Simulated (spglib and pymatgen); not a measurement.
# Dy$_{3}$Y$_{5}$O$_{12}$: a form to analyse

Space group P1 (No. 1); a = 9.180 Å, b = 9.181 Å, c = 9.182 Å, α = 109.47°, β = 109.48°, γ = 109.46°

```
atom  site  symmetry       x       y       z
----  ----  --------  ------  ------  ------
Y       1a         1  0.2824  0.2500  0.0324
Y       1a         1  0.5001  0.0000  0.0000
Y       1a         1  0.2500  0.0325  0.2826
Y       1a         1  0.7500  0.4675  0.2174
Y       1a         1  0.0324  0.7824  0.7501
Y       1a         1  0.4999  0.5000  0.5001
Y       1a         1  0.0000  0.5000  0.0000
Y       1a         1  0.7825  0.2500  0.5324
Y       1a         1  0.2176  0.7500  0.4676
Y       1a         1  0.9999  0.0000  0.4999
Dy      1a         1  0.5326  0.2827  0.7500
Dy      1a         1  0.4676  0.7175  0.2500
Dy      1a         1  0.9674  0.2173  0.2499
Dy      1a         1  0.7499  0.9675  0.7175
Dy      1a         1  0.2500  0.5325  0.7825
Dy      1a         1  0.7175  0.7500  0.9675
O       1a         1  0.2708  0.0316  0.5427
O       1a         1  0.4889  0.2281  0.9573
O       1a         1  0.7396  0.0113  0.9689
O       1a         1  0.5422  0.5111  0.2716
O       1a         1  0.7605  0.2294  0.7718
O       1a         1  0.9575  0.7293  0.4685
O       1a         1  0.2292  0.2719  0.2609
O       1a         1  0.0111  0.4684  0.2391
O       1a         1  0.2717  0.7604  0.7294
O       1a         1  0.5315  0.2609  0.4890
O       1a         1  0.0309  0.0423  0.7706
O       1a         1  0.7719  0.5427  0.0111
O       1a         1  0.2284  0.4578  0.9887
O       1a         1  0.9684  0.9573  0.2292
O       1a         1  0.4691  0.7397  0.5113
O       1a         1  0.7282  0.2392  0.2707
O       1a         1  0.9890  0.5315  0.7608
O       1a         1  0.7705  0.7284  0.7396
O       1a         1  0.2396  0.7706  0.2284
O       1a         1  0.0425  0.2707  0.5311
O       1a         1  0.4576  0.4887  0.7283
O       1a         1  0.2609  0.9891  0.0316
O       1a         1  0.7292  0.9685  0.4574
O       1a         1  0.5113  0.7717  0.0423
```

Primitive lattice vectors (Å):
```
 9.1801   0.0000   0.0000
-3.0582   8.6572   0.0000
-3.0615  -4.3268   7.4971
```

Q: Compute the reciprocal basis b1, b2, b3 (a_i·b_j = 2π δ_ij).

A: rows in 1/Å:
```
0.6844  0.2418  0.4190
0.0000  0.7258  0.4189
0.0000  0.0000  0.8381
```

Zone volume 0.4163 Å⁻³.

Q: How many irreducible k-points remain of a Γ-centred 6×6×6 mesh, with time reversal?

A: 112 of 216.

The structure is the DFT-relaxed one (GGA, GGA+U or r2SCAN) of Materials Project entry mp-752458. Worked out with spglib and pymatgen to 0.01 Å.
